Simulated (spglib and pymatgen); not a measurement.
Zr5Sn3Se in P6₃/mcm

Space group P6₃/mcm (No. 193); a = b = 8.622 Å, c = 6.059 Å, α = β = 90.00°, γ = 120.00°

```json
[
 {"atom": "Zr", "site": "4d", "symmetry": "3.2", "x": "0.3333", "y": "0.6667", "z": "0.0000"},
 {"atom": "Zr", "site": "6g", "symmetry": "m2m", "x": "0.2629", "y": "0.2629", "z": "0.2500"},
 {"atom": "Sn", "site": "6g", "symmetry": "m2m", "x": "0.6040", "y": "0.6040", "z": "0.2500"},
 {"atom": "Se", "site": "2b", "symmetry": "-3.m", "x": "0.0000", "y": "0.0000", "z": "0.0000"}
]
```

The cell is strained by -2 % along [100]; perpendicular directions and fractional coordinates are kept.

Question: What space group results, and how do the sites split?

Answer: Orthorhombic, point group mmm (order 8, from 24), Pearson symbol oS36. Sites in one of the equivalent settings:

Space group Cmcm (No. 63); a = 14.9340 Å, b = 8.4497 Å, c = 6.0589 Å, α = 90.00°, β = 90.00°, γ = 90.00°

```json
[
 {"atom": "Zr", "site": "8e", "symmetry": "2..", "x": "0.3333", "y": "0.0000", "z": "0.0000"},
 {"atom": "Zr", "site": "4c", "symmetry": "m2m", "x": "0.0000", "y": "0.2629", "z": "0.2500"},
 {"atom": "Zr", "site": "8g", "symmetry": "..m", "x": "0.3685", "y": "0.3685", "z": "0.2500"},
 {"atom": "Sn", "site": "4c", "symmetry": "m2m", "x": "0.0000", "y": "0.6040", "z": "0.2500"},
 {"atom": "Sn", "site": "8g", "symmetry": "..m", "x": "0.1980", "y": "0.1980", "z": "0.2500"},
 {"atom": "Se", "site": "4a", "symmetry": "2/m..", "x": "0.0000", "y": "0.0000", "z": "0.0000"}
]
```

Coordinates from mp-1190294 of the Materials Project (computed, not measured). (spglib and pymatgen; tolerance 0.01 Å.)
